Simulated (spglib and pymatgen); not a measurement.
**GaAg2 structure problem**

A powder of GaAg₂ is hexagonal.

Simulated powder pattern, Mo Kα, λ = 0.71073 Å (kinematic, ideal powder, no thermal factors, no anomalous dispersion; the 18 strongest lines at most, above 1 %, up to 2θ = 45°):

```json
[
 {"2θ (°)": "10.55", "I/Imax (%)": "6.4"},
 {"2θ (°)": "16.14", "I/Imax (%)": "12"},
 {"2θ (°)": "17.57", "I/Imax (%)": "100"},
 {"2θ (°)": "18.32", "I/Imax (%)": "95"},
 {"2θ (°)": "18.61", "I/Imax (%)": "21"},
 {"2θ (°)": "21.44", "I/Imax (%)": "12"},
 {"2θ (°)": "25.49", "I/Imax (%)": "28"},
 {"2θ (°)": "28.25", "I/Imax (%)": "10"},
 {"2θ (°)": "30.32", "I/Imax (%)": "17"},
 {"2θ (°)": "31.57", "I/Imax (%)": "23"},
 {"2θ (°)": "32.01", "I/Imax (%)": "13"},
 {"2θ (°)": "32.61", "I/Imax (%)": "4.9"},
 {"2θ (°)": "33.88", "I/Imax (%)": "29"},
 {"2θ (°)": "33.96", "I/Imax (%)": "8.4"},
 {"2θ (°)": "37.13", "I/Imax (%)": "6.6"},
 {"2θ (°)": "41.36", "I/Imax (%)": "5.7"},
 {"2θ (°)": "43.21", "I/Imax (%)": "9.1"},
 {"2θ (°)": "44.35", "I/Imax (%)": "5.4"}
]
```

Problem. What lattice and cell parameters give these lines?

Solution. Centring P, a = b = 7.733 Å, c = 2.912 Å, α = β = 90.00°, γ = 120.00°. Lines: 10.55° (1 1 -2 0), 16.14° (2 1 -3 0), 17.57° (1 1 -2 1), 18.32° (3 0 -3 0), 18.61° (2 0 -2 1), 21.44° (2 1 -3 1), 25.49° (2 2 -4 1), 28.25° (0002), 30.32° (3 2 -5 1), 31.57° (4 1 -5 1), 32.01° (3 3 -6 0), 32.61° (4 2 -6 0), 33.88° (3 0 -3 2), 33.96° (5 0 -5 1), 37.13° (6 0 -6 0), 41.36° (5 2 -7 1), 43.21° (3 3 -6 2), 44.35° (1 1 -2 3). The structure behind the pattern has space group P-62m (No. 189); the lines alone need not fix it.

Coordinates from mp-578 of the Materials Project (computed, not measured). By spglib and pymatgen, symprec 0.01 Å.
